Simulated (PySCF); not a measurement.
Gas-phase reaction: 3 F2 + C4H6 (butadiene) + C2H6 = 6 CH2F

Energies from PySCF, thermal terms from the rigid-rotor harmonic-oscillator model, ideal gas at 1 bar. † marks an energy on the PBE0/def2-TZVP geometry and frequencies; other levels use their own. MP2 freezes the core. 6-31G* has spherical d functions here. Open shells (unrestricted): CH2F (multiplicity 2); the rest are closed-shell singlets. B3LYP is the form with VWN-RPA correlation. CH2F: computed as isolated molecules; such fragments, hydroxides, amides, oligomers or adducts are transient or little studied in the gas. MP2 isn't extrapolated to the basis-set limit; its ΔH°(298 K) is -242.8 kJ in def2-SVP and -244.0 kJ in def2-TZVPP. The harmonic model lacks anharmonicity and excited electronic states, which grow with temperature; levels with a mode under 35 cm⁻¹ are left out. Internal rotation in C4H6 (butadiene), C2H6 is treated as a harmonic vibration of one conformer, which makes the entropy rough.

| level | ΔE electronic, kJ | ΔH°(298 K), kJ | ΔS°(298 K), J/K | ΔG°(2500 K), kJ |
|---|---|---|---|---|
| B3LYP/6-31G* | -182 | -220 | 301 | -965 |
| HF/def2-TZVP† | -691 | -731 | 306 | -1494 |
| M06-2X/def2-TZVP† | -259 | -299 | 306 | -1062 |
| MP2/def2-TZVPP† | -204 | -244 | 306 | -1007 |
| PBE0/def2-SVP† | -251 | -292 | 306 | -1054 |
| PBE0/def2-TZVP | -256 | -296 | 306 | -1059 |
| r2SCAN/def2-TZVP† | -284 | -324 | 306 | -1086 |
| LDA/def2-TZVP† | -98 | -138 | 306 | -901 |
| ωB97M-V/def2-TZVP† | -197 | -237 | 306 | -1000 |
ΔH° is lowest at HF/def2-TZVP† and highest at LDA/def2-TZVP†. No reference value is set beside these.
